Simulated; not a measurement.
System: K6S2BrF (antiperovskite-derived) (P4/mmm).

```xyz
10
Lattice="5.7975 0.0000 0.0000 0.0000 5.7975 0.0000 0.0000 0.0000 11.5995" Properties=species:S:1:pos:R:3 pbc="T T T"
F     0.0000    0.0000    0.0000
Br    0.0000    0.0000    5.7997
S     2.8987    2.8987    2.8973
S     2.8987    2.8987    8.7022
K     2.8987    2.8987    0.0000
K     2.8987    2.8987    5.7997
K     2.8987    0.0000    2.8608
K     2.8987    0.0000    8.7387
K     0.0000    2.8987    2.8608
K     0.0000    2.8987    8.7387
```

The structure was relaxed with PBEsol-D3(BJ). The runs that relaxed it are not among those shown. PAW set soft_2, made with PBE.

Gaps computed with an electronic-structure code without a self-energy: PBEsol 1.82 eV and HSE06 2.78 eV.

Question: What gap should G0W0 on PBEsol give (2×2×2 mesh, 885 empty bands, screening to 100 eV, default PAW files)?

About 3.56 eV: on its mesh the run moves the gap from 1.79 eV by +1.76 eV. Among the scalar-relativistic levels given, HSE06 is nearest (−0.78 eV). Bands and cutoff are finite, so the gap is not at the basis limit. The miss can reach some tenths of an eV and take either sign; the mesh is an error of its own. The 2×2×2 mesh is coarse for this cell (its supercell is 12 Å along the shortest edge). The RPA ε∞ on it, from the PBEsol start, is 2.42 and 2.69; such meshes misread the long-range screening, most where the gap is narrow. The many-body steps are scalar-relativistic: spin-orbit coupling is not in them.

Measured cost of this study's runs, whether or not they are used above (K6S2BrF, 10 atoms, cutoff 420 eV), all on 4 threads of Arm Neoverse V2, shared host:

| run | level | k-mesh | empty bands | screening cutoff | frequencies | wall time |
| --- | --- | --- | --- | --- | --- | --- |
| SCF and bands | PBEsol | 4×4×2 | – | – | – | 11 s |
| G0W0 | PBEsol | 2×2×2 | 885 | 100 eV | contour deformation | 4.7 min |
| SCF and bands | HSE06 | 4×4×2 | – | – | – | 2.3 min |

[Paths, hosts, dates, memory and timing lines, banners, echoed tables and standing remarks are left out of the program output.]

[Logs are printed without paths, hosts, clocks, repeated set-up lines and the standing remarks that a program may print on its own settings, such as how far it seeks lower states.]

[Runs of the session that timed out or met a known fault of the program may be left out.]

[Cells called generated may have been cut or substituted from an entry of the Crystallography Open Database or the Materials Project.]

[Hosts, paths, dates, database ids (printed as entryN), source tags and the programs' standing remarks are cut or masked in the printed files.]
